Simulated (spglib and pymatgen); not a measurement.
**EuSiPt in P2₁3**

```cif
data_Eu4Pt4Si4
_chemical_formula_sum 'Eu4 Si4 Pt4'
_space_group_name_H-M_alt 'P213'
_space_group_IT_number 198
_space_group_name_Hall 'P 2ac 2ab 3'
_cell_length_a 6.42696
_cell_length_b 6.42696
_cell_length_c 6.42696
_cell_angle_alpha 90.000
_cell_angle_beta 90.000
_cell_angle_gamma 90.000
loop_
_atom_site_label
_atom_site_type_symbol
_atom_site_symmetry_multiplicity
_atom_site_Wyckoff_symbol
_atom_site_fract_x
_atom_site_fract_y
_atom_site_fract_z
_atom_site_occupancy
Eu1 Eu 4 a 0.62652 0.62652 0.62652 1
Si1 Si 4 a 0.33595 0.33595 0.33595 1
Pt1 Pt 4 a 0.91565 0.91565 0.91565 1
```

Q: Can this crystal be polar, piezoelectric or chiral, and how many independent tensor components has it?

A: 
| Property | Value |
|---|---|
| Point group | 23 |
| Centre of inversion | no |
| Chiral (Sohncke) group | yes |
| Spontaneous polarisation | forbidden |
| Dielectric tensor | 1 independent; non-zero ε11, ε22, ε33 |
| Piezoelectric tensor | 1 independent; non-zero d14, d25, d36 |
| Elastic tensor | 3 independent; non-zero C11, C12, C13, C22, C23, C33, C44, C55, C66 |

(Cartesian frame: a along x, b in the xy plane; Voigt indices.)

Coordinates from mp-1103258 of the Materials Project (computed, not measured). (spglib and pymatgen; tolerance 0.01 Å.)
